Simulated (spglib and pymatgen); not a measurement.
## Cs₃PSe₄ structure problem

This cell was written in a non-standard basis with a shifted origin.

```
Cs3PSe4
1.0
    0.00000     0.00000   -10.03058
  -10.07428   -12.12990     0.00000
  -10.07428     0.00000     0.00000
Cs P Se
12 4 16
Direct
  0.90463   0.86798   0.15510
  0.71415   0.36798   0.34174
  0.51394   0.07792   0.75327
  0.01394   0.15804   0.24357
  0.01394   0.57792   0.82369
  0.10484   0.15804   0.74357
  0.60484   0.65804   0.67315
  0.40463   0.36798   0.84174
  0.10484   0.57792   0.32369
  0.60484   0.07792   0.25327
  0.21415   0.86798   0.65510
  0.51394   0.65804   0.17315
  0.83136   0.36798   0.77403
  0.78742   0.86798   0.72281
  0.33136   0.86798   0.22281
  0.28742   0.36798   0.27403
  0.56757   0.86798   0.71364
  0.76418   0.21752   0.82068
  0.26418   0.71752   0.47708
  0.35460   0.51844   0.01976
  0.85460   0.71752   0.97708
  0.05121   0.36798   0.78320
  0.37333   0.36798   0.47702
  0.55121   0.86798   0.21364
  0.74545   0.36798   0.97702
  0.24545   0.86798   0.01982
  0.26418   0.01844   0.17616
  0.87333   0.86798   0.51982
  0.76418   0.51844   0.51976
  0.85460   0.01844   0.67616
  0.06757   0.36798   0.28320
  0.35460   0.21752   0.32068
```

Q: Find the space group, the conventional cell and the occupied Wyckoff positions.

A: Orthorhombic, point group mmm, Pearson symbol oP32; the primitive cell holds 32 atoms. Sites, in one of the equivalent choices of origin:

Space group Pnma (No. 62); a = 10.074 Å, b = 12.130 Å, c = 10.031 Å, α = β = γ = 90.00°

```csv
atom,site,symmetry,x,y,z
Cs,4c,.m.,0.1567,0.2500,0.5952
Cs,8d,1,0.4648,0.0401,0.2954
P,4c,.m.,0.2244,0.2500,0.0220
Se,4c,.m.,0.0214,0.2500,0.9361
Se,8d,1,0.1718,0.5995,0.4548
Se,4c,.m.,0.2152,0.2500,0.2418
```

Coordinates from mp-583193 of the Materials Project (computed, not measured). Analysis: spglib and pymatgen, 0.01 Å.
